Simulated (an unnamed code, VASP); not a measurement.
# AlSiGeN: VASP beside the unnamed code

Wanted: the spread between two codes on one cell, functional and k mesh. The cell is invented: As first built, before any earlier steps moved the atoms: it takes the AlSiCN structure with some of its atoms replaced by other elements, volume scaled by an estimate. It may not be a known or stable phase. The cell comes out of the VASP series on this material, whose earlier steps may have relaxed, scaled or displaced it; both programs get it as it stands.

Main program and level: unnamed code; plane waves, with VASP 6.6.1 beside it; relaxation of cell and atoms at PBEsol with D4.

## Step 1: Starting point

It takes space group P3m1 (No. 156, trigonal). The conventional cell has a = 3.492 Å, b = 3.492 Å, c = 5.764 Å, α = 90.00°, β = 90.00°, γ = 120.00°. Nearest to Ge lie 3 Si at 2.27 Å. Nearest to Si lie 1 N at 1.81 Å and 3 Ge at 2.27 Å. Nearest to Al lie 3 N at 2.06 Å. Nearest to N lie 1 Si at 1.81 Å and 3 Al at 2.06 Å. As first built, before any earlier steps moved the atoms: sites of the AlSiCN structure (space group 156) filled with other elements, volume scaled by an estimate. Farther neighbours and most contacts between anions are not listed.

## Step 2: VASP: relaxation of cell and atoms, PBEsol with D4

The relaxed volume is the usual yardstick between codes: its relative difference is about their pressure difference at one cell divided by the bulk modulus.

Lines of VASP's logs that name or quote its potential files are left out.

Input file INCAR:

```
SYSTEM = AlSiGeN
PREC = Accurate
ENCUT = 520
EDIFF = 1E-06
NELM = 100
ISMEAR = 0
SIGMA = 0.05
LREAL = .FALSE.
ALGO = Normal
GGA = PS
IVDW = 13
LORBIT = 11
LWAVE = .FALSE.
LCHARG = .FALSE.
KPAR = 2
IBRION = 2
NSW = 60
ISIF = 3
EDIFFG = -0.01
```

Input file POSCAR:

```
AlSiGeN
1.0
    3.4918172154     -0.0000000336      0.0000000000
   -1.7459091714      3.0240022483      0.0000000000
    0.0000000000      0.0000000000      5.7636705049
Ge Si Al N
1 1 1 1
Direct
    0.6666666700      0.3333333300      0.1247280937
    0.0000000000      0.0000000000      0.9435886553
    0.6666666700      0.3333333300      0.5525115429
    0.0000000000      0.0000000000      0.6291717080
```

Input file KPOINTS:

```
Automatic mesh
0
Gamma
7 7 4
0 0 0
```

The projector-augmented-wave data sets are Ge_d, Si, Al and N (PBE family, release 64).

Started as:

```console
> mpirun -np 2 vasp_std
```

Numbers of over 12 decimals in the logs are rounded to 6 here.

The log of the run:

```text
[banner, memory and clock lines left out]
running    2 mpi-ranks, on    1 nodes
 distrk:  each k-point on    1 cores,    2 groups
 distr:  one band on    1 cores,    1 groups

 POSCAR found type information on POSCAR GeSiAlN
 POSCAR found :  4 types and       4 ions
|                                                                             |
|               ----> ADVICE to this user running VASP <----                  |
|                                                                             |
|     You enforced a specific xc type in the INCAR file but a different       |
|     [... a line on the potential file left out ...]
|     I HOPE YOU KNOW WHAT YOU ARE DOING!                                     |
|                                                                             |

 LDA part: xc-table for (Slater+PW92), standard interpolation
 POSCAR, INCAR and KPOINTS ok, starting setup
 FFT: planning ... GRIDC
 FFT: planning ... GRID_SOFT
 FFT: planning ... GRID
 WAVECAR not read
 entering main loop
       N       E                     dE             d eps       ncg     rms          rms(c)
DAV:   1     0.170931997082E+03    0.17093E+03   -0.12896E+04   984   0.287E+03
DAV:   2    -0.227818577596E+01   -0.17321E+03   -0.16955E+03  1064   0.529E+02
DAV:   3    -0.258842461238E+02   -0.23606E+02   -0.23186E+02  1156   0.137E+02
DAV:   4    -0.267216506459E+02   -0.83740E+00   -0.83528E+00  1262   0.275E+01
DAV:   5    -0.267365551631E+02   -0.14905E-01   -0.14898E-01  1256   0.394E+00    0.932E+00
DAV:   6    -0.247109794140E+02    0.20256E+01   -0.10892E+01  1040   0.166E+01    0.472E+00
DAV:   7    -0.245854950724E+02    0.12548E+00   -0.83506E-01  1217   0.686E+00    0.258E+00
DAV:   8    -0.245394745676E+02    0.46021E-01   -0.30614E-01  1292   0.373E+00    0.544E-01
DAV:   9    -0.245327291808E+02    0.67454E-02   -0.75476E-02  1234   0.183E+00    0.208E-01
DAV:  10    -0.245328054279E+02   -0.76247E-04   -0.51037E-03  1152   0.462E-01    0.888E-02
DAV:  11    -0.245328381376E+02   -0.32710E-04   -0.26830E-04  1284   0.133E-01    0.401E-02
DAV:  12    -0.245328425978E+02   -0.44602E-05   -0.21522E-05  1232   0.473E-02    0.120E-02
DAV:  13    -0.245328430887E+02   -0.49092E-06   -0.16851E-05  1259   0.271E-02    0.512E-03
DAV:  14    -0.245328427840E+02    0.30478E-06   -0.18495E-06   707   0.108E-02
   1 F= -.25263325E+02 E0= -.25263054E+02  d E =-.252633E+02
[...]
2 F= -.25263753E+02 E0= -.25263482E+02  d E =-.427687E-03
[...]
3 F= -.25264014E+02 E0= -.25263743E+02  d E =-.688496E-03
[...]
4 F= -.25264010E+02 E0= -.25263739E+02  d E =-.684885E-03
[...]
5 F= -.25264013E+02 E0= -.25263742E+02  d E =-.687901E-03
 curvature:  -0.03 expect dE=-0.512E-05 dE for cont linesearch -0.242E-08
 trial: gam= 0.06491 g(F)=  0.523E-04 g(S)=  0.107E-03 ort = 0.130E-04 (trialstep = 0.920E+00)
 search vector abs. value=  0.170E-03
 bond charge predicted
       N       E                     dE             d eps       ncg     rms          rms(c)
DAV:   1    -0.245364948133E+02   -0.22720E-04   -0.10807E-02   982   0.975E-01    0.829E-02
DAV:   2    -0.245363518198E+02    0.14299E-03   -0.39904E-04  1408   0.278E-01    0.485E-02
DAV:   3    -0.245362850382E+02    0.66782E-04   -0.18492E-04  1475   0.184E-01    0.972E-03
DAV:   4    -0.245362846067E+02    0.43149E-06   -0.20057E-05  1222   0.439E-02    0.502E-03
DAV:   5    -0.245362844164E+02    0.19023E-06   -0.11093E-06   533   0.137E-02
   6 F= -.25264089E+02 E0= -.25263819E+02  d E =-.762486E-04
 trial-energy change:   -0.000076  1 .order   -0.000077   -0.000147   -0.000007
 step:   0.9636(harm=  0.9636)  dis= 0.00085  next Energy=   -25.264090 (dE=-0.770E-04)
 reached required accuracy - stopping structural energy minimisation
```

From OUTCAR (step 2):

```text
ion  position               nearest neighbor table
   1  0.667  0.333  0.125-   2 2.27   2 2.27   2 2.27   3 2.47
   2  0.000  0.000  0.944-   4 1.81   1 2.27   1 2.27   1 2.27   3 3.02   3 3.02   3 3.02
   3  0.667  0.333  0.553-   4 2.06   4 2.06   4 2.06   1 2.47   2 3.02   2 3.02   2 3.02
   4  0.000  0.000  0.629-   2 1.81   3 2.06   3 2.06   3 2.06

  LATTYP: Found a hexagonal cell.
 ALAT       =     3.4918172154
 C/A-ratio  =     1.6506220542

 Subroutine GETGRP returns: Found  6 space group operations
 (whereof  6 operations were pure point group operations)

The static configuration has the point symmetry C_3v.

 Found     28 irreducible k-points:

   k-points           NKPTS =     28   k-points in BZ     NKDIM =     28   number of bands    NBANDS=     17

   dimension x,y,z NGX =    28 NGY =   28 NGZ =   48
   dimension x,y,z NGXF=    56 NGYF=   56 NGZF=   96

   ENCUT  =  520.0 eV  38.22 Ry    6.18 a.u.   6.49  6.49 10.72*2*pi/ulx,y,z

   NELECT =      26.0000    total number of electrons

 k-points in reciprocal lattice and weights: Automatic mesh
   0.00000000  0.00000000  0.00000000       0.005
   0.14285714 -0.00000000  0.00000000       0.031
   0.28571429  0.00000000  0.00000000       0.031
   0.42857143 -0.00000000  0.00000000       0.031
   0.14285714  0.14285714  0.00000000       0.031
   0.28571429  0.14285714  0.00000000       0.061
   0.42857143  0.14285714  0.00000000       0.031
   0.28571429  0.28571429  0.00000000       0.031
   0.00000000  0.00000000  0.25000000       0.010
[...]
0.42857143  0.14285714  0.50000000       0.031
   0.28571429  0.28571429  0.50000000       0.031

 average (electrostatic) potential at core
       1 -71.1490       2 -82.1947       3 -74.2905       4 -62.4799

 E-fermi :   7.4862

 k-point     1 :       0.0000    0.0000    0.0000
  band No.  band energies     occupation
    ...
      8      -1.1130      2.00000
      9       2.8969      2.00000
     10       2.8969      2.00000
     11       5.0835      2.00000
     12       6.1573      2.00000
     13       8.0614      0.00000
     14       8.0614      0.00000
     15      11.1666      0.00000
     16      11.1666      0.00000
     17      11.7191      0.00000

 k-point     2 :       0.1429   -0.0000    0.0000
  band No.  band energies     occupation
    ...
     10       2.7268      2.00000
     11       4.9942      2.00000
     12       6.0620      2.00000
     13       7.0795      2.00000
     14       7.4520      1.66683
     15      10.4367      0.00000
     16      11.9490      0.00000
     17      12.2764      0.00000

 k-point     3 :       0.2857    0.0000    0.0000
  band No.  band energies     occupation
    ...
      9       0.6989      2.00000
     10       2.3810      2.00000
     11       3.3359      2.00000
     12       4.5894      2.00000
     13       6.5852      2.00000
     14       8.0257      0.00000
     15       9.8344      0.00000
     16      10.6563      0.00000
     17      12.2810      0.00000

  DFT-D4 for vdW energy calculation

  Edisp (eV):   -0.72780

  Total       0.00256     0.00256     0.01582    -0.00000    -0.00000     0.00000
  in kB       0.06718     0.06718     0.41489    -0.00000    -0.00000     0.00000
  external pressure =        0.18 kB  Pullay stress =        0.00 kB

  energy-cutoff  :      520.00
  volume of cell :       61.10
      direct lattice vectors                 reciprocal lattice vectors
     3.493664615 -0.000000034  0.000000000     0.286232399  0.165256415 -0.000000000
    -1.746832872  3.025602143 -0.000000000     0.000000003  0.330512724  0.000000000
     0.000000000 -0.000000000  5.779857939    -0.000000000  0.000000000  0.173014633

 POSITION                                       TOTAL-FORCE (eV/Angst)
 -----------------------------------------------------------------------------------
      1.74683      1.00853      0.72159         0.000000     -0.000000      0.003517
     -1.74683      3.02560      5.44990        -0.000000      0.000000     -0.002196
      1.74683      1.00853      3.19518        -0.000000      0.000000     -0.004607
      0.00000     -0.00000      3.63802         0.000000     -0.000000      0.003285
 -----------------------------------------------------------------------------------
    total drift:                               -0.000007      0.000005      0.000099

  FREE ENERGIE OF THE ION-ELECTRON SYSTEM (eV)
  ---------------------------------------------------
  free  energy   TOTEN  =       -25.2640892755 eV

  energy  without entropy=      -25.2635478672  energy(sigma->0) =      -25.26381857

 reached required accuracy - stopping structural energy minimisation

 total charge
# of ion       s       p       d       tot
------------------------------------------
    1        1.133   1.523  10.044  12.700
    2        0.743   0.975   0.000   1.718
    3        0.362   0.326   0.000   0.688
    4        1.237   2.473   0.000   3.710
--------------------------------------------------
tot          3.475   5.297  10.044  18.816

[... 3 further parts left out ...]
```

CONTCAR:

```
AlSiGeN
   1.00000000000000
     3.4936646149818396   -0.0000000339785647    0.0000000000000000
    -1.7468328718016057    3.0256021431693036   -0.0000000000000000
     0.0000000000000000   -0.0000000000000000    5.7798579389687665
  Ge              Si              Al              N
     1     1     1     1
Direct
     0.6666666699999979    0.3333333300000021    0.1248462710368473
     0.0000000000000000    1.0000000000000000    0.9429116601234506
     0.6666666699999979    0.3333333300000021    0.5528121568106926
     0.0000000000000000    0.0000000000000000    0.6294299119290078
```

The run keeps the 6 symmetry operations of its start, so it cannot find a distortion of lower symmetry.

(Continued in part 2 of 2.)

[Lines on the potential files, build, host, timing and source positions are cut from VASP's logs without a mark.]

[Logs are printed without paths, hosts, clocks, repeated set-up lines and the standing remarks that a program may print on its own settings, such as how far it seeks lower states.]

[Hosts, paths, dates, database ids (printed as entryN), source tags and the programs' standing remarks are cut or masked in the printed files.]
